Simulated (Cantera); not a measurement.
Standard-state values (1 bar) from the NASA 1993 polynomials, evaluated with Cantera. Values are per mole of reaction as written; species without (g) are pure solids or liquids, kept so even where they would boil at 1 bar.

3 K2S + 2 NF3(g) → 3 S + 6 KF + 2 N(g), with ΔH° = -1073.1 kJ and ΔS° = -64.9 J/K at 300 K.

Problem. How far is the shortcut ΔG° ≈ ΔH°(300 K) − T·ΔS°(300 K) from the full temperature-dependent value at 423, 523, 623, 723, 823, 923 K?

Solution. 
| T (K) | shortcut (kJ) | full (kJ) | difference (kJ) | difference in log10 K | condensed phases |
|---|---|---|---|---|---|
| 423 | -1045.7 | -1048.0 | 2.3 | -0.29 | K2S(s), S(l), KF(s) |
| 523 | -1039.2 | -1047.1 | 7.9 | -0.79 | K2S(s), S(l), KF(s) |
| 623 | -1032.7 | -1048.0 | 15.3 | -1.28 | K2S(s), S(l), KF(s) |
| 723 | -1026.2 | -1050.2 | 23.9 | -1.73 | K2S(s), S(l), KF(s) |
| 823 | -1019.8 | -1053.2 | 33.5 | -2.13 | K2S(s), S(l), KF(s) |
| 923 | -1013.3 | -1057.0 | 43.8 | -2.48 | K2S(s), S(l), KF(s) |
The shortcut ignores heat capacities and the phase changes listed.
